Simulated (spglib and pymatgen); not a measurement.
Dy2P7Rh12 structure problem

Space group P-3 (No. 147); a = b = 9.520 Å, c = 3.857 Å, α = β = 90.00°, γ = 120.00°

| atom | site | symmetry | x | y | z |
|---|---|---|---|---|---|
| Dy | 2d | 3.. | 0.6667 | 0.3333 | 0.2504 |
| P | 1b | -3.. | 0.0000 | 0.0000 | 0.5000 |
| P | 6g | 1 | 0.1199 | 0.4056 | 0.2444 |
| Rh | 6g | 1 | 0.0683 | 0.6180 | 0.2496 |
| Rh | 6g | 1 | 0.2609 | 0.1090 | 0.2496 |

### Question
Which lines does a powder of this crystal give with Cu Kα radiation (λ = 1.54184 Å)?

### Answer
Simulated powder pattern, Cu Kα, λ = 1.54184 Å (kinematic, ideal powder, no thermal factors, no anomalous dispersion; the 30 strongest lines at most, above 1 %, up to 2θ = 90°):

| 2θ (°) | d (Å) | I/Imax (%) | hkl |
|---|---|---|---|
| 25.50 | 3.494 | 3.0 | (0 1 -1 1)+(1 0 -1 1) |
| 28.65 | 3.116 | 14 | (1 2 -3 0)+(2 1 -3 0) |
| 29.81 | 2.997 | 2.6 | (2 -1 -1 1)+(1 1 -2 1) |
| 37.09 | 2.424 | 100 | (1 2 -3 1)+(3 -1 -2 1) |
| 37.80 | 2.380 | 8.6 | (2 2 -4 0) |
| 39.41 | 2.287 | 2.2 | (3 1 -4 0)+(1 3 -4 0) |
| 40.30 | 2.238 | 4.6 | (0 3 -3 1)+(3 0 -3 1) |
| 43.93 | 2.061 | 5.0 | (4 0 -4 0) |
| 46.15 | 1.967 | 7.0 | (4 -3 -1 1)+(4 -1 -3 1) |
| 47.12 | 1.929 | 15 | (0002) |
| 48.11 | 1.891 | 6.9 | (2 3 -5 0)+(3 2 -5 0) |
| 50.18 | 1.818 | 2.0 | (4 0 -4 1)+(0 4 -4 1) |
| 50.75 | 1.799 | 18 | (4 1 -5 0)+(1 4 -5 0) |
| 54.00 | 1.698 | 2.4 | (2 3 -5 1)+(5 -2 -3 1) |
| 56.08 | 1.640 | 5.5 | (3 -1 -2 2)+(1 2 -3 2) |
| 61.12 | 1.516 | 4.6 | (5 0 -5 1)+(0 5 -5 1) |
| 61.93 | 1.498 | 3.1 | (2 2 -4 2)+(4 -2 -2 2) |
| 63.06 | 1.474 | 1.8 | (3 1 -4 2)+(4 -3 -1 2) |
| 64.50 | 1.445 | 7.9 | (6 -2 -4 1)+(2 4 -6 1) |
| 66.38 | 1.408 | 3.5 | (0 4 -4 2)+(4 0 -4 2) |
| 67.79 | 1.382 | 1.8 | (6 -5 -1 1)+(5 1 -6 1) |
| 69.62 | 1.350 | 3.4 | (2 3 -5 2)+(5 -2 -3 2) |
| 71.75 | 1.316 | 11 | (4 1 -5 2)+(5 -4 -1 2) |
| 73.11 | 1.294 | 2.5 | (6 0 -6 1)+(0 6 -6 1) |
| 74.15 | 1.279 | 3.5 | (3 4 -7 1)+(7 -3 -4 1) |
| 76.23 | 1.249 | 4.0 | (7 -5 -2 1)+(5 2 -7 1) |
| 80.88 | 1.189 | 9.9 | (3 -1 -2 3)+(1 2 -3 3) |
| 81.77 | 1.178 | 2.2 | (3 5 -8 0)+(5 3 -8 0) |
| 86.37 | 1.126 | 7.0 | (3 5 -8 1)+(8 -3 -5 1) |
| 89.81 | 1.092 | 2.7 | (7 1 -8 0)+(1 7 -8 0) |

Structure: Materials Project mp-1225373, relaxed with DFT. (spglib and pymatgen; tolerance 0.01 Å.)
